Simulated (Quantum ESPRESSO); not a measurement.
Field gradients of K3SbCl6 from a PBE PAW density (pw.x of a modified build of Quantum ESPRESSO, JTH datasets) with the all-electron reconstruction of Petrilli and co-workers. The input of pw.x:

```
&CONTROL
  calculation = 'scf'
  prefix = 'x'
  pseudo_dir = './pseudo'
  outdir = './out'
  tprnfor = .true.
/
&SYSTEM
  ibrav = 0
  nat = 10
  ntyp = 3
  ecutwfc = 50
  ecutrho = 200
  occupations = 'fixed'
  nbnd = 46
/
&ELECTRONS
  conv_thr = 1e-11
/
ATOMIC_SPECIES
K 39.098 K.GGA_PBE-JTH.UPF
Sb 121.760 Sb.GGA_PBE-JTH.UPF
Cl 35.450 Cl.GGA_PBE-JTH.UPF
CELL_PARAMETERS angstrom
    0.000000000000     5.631275000000     5.631275000000
    5.631275000000     0.000000000000     5.631275000000
    5.631275000000     5.631275000000     0.000000000000
ATOMIC_POSITIONS crystal
K      0.750000000000     0.750000000000     0.750000000000
K      0.250000000000     0.250000000000     0.250000000000
K      0.500000000000     0.500000000000     0.500000000000
Sb     0.000000000000     0.000000000000     0.000000000000
Cl     0.764410000000     0.235590000000     0.235590000000
Cl     0.235590000000     0.764410000000     0.764410000000
Cl     0.235590000000     0.764410000000     0.235590000000
Cl     0.764410000000     0.235590000000     0.764410000000
Cl     0.235590000000     0.235590000000     0.764410000000
Cl     0.764410000000     0.764410000000     0.235590000000
K_POINTS automatic
4 4 4 0 0 0
```
The geometry is a computed Materials Project entry, not a measured one. It is K3SbCl6 in Fm-3m; whether this form has been observed was not checked. Stability against distortions was not tested.

Vzz is the sum of three terms, each taken along its main axis: the smooth valence density, the ions (nucleus and frozen core) with the augmentation charges of all other spheres, and the all-electron minus smooth density in the atom's own sphere. The split hangs on the datasets.  Cores are frozen. Against all-electron runs on small test molecules, this scheme's |Vzz| missed by −3 to −9 % on Cl.

```json
[
 {"site": "Cl (atoms 5, 6, 7, 8, 9, 10)", "smooth valence density": "-0.111", "ions and other spheres": "0.183", "own sphere": "(withheld)", "Vzz (a.u.)": "(withheld)"}
]
```

Task: Complete the blanks.

Result: 
- Cl (atoms 5, 6, 7, 8, 9, 10), own sphere: 0.873
- Cl (atoms 5, 6, 7, 8, 9, 10), Vzz (a.u.): 0.945
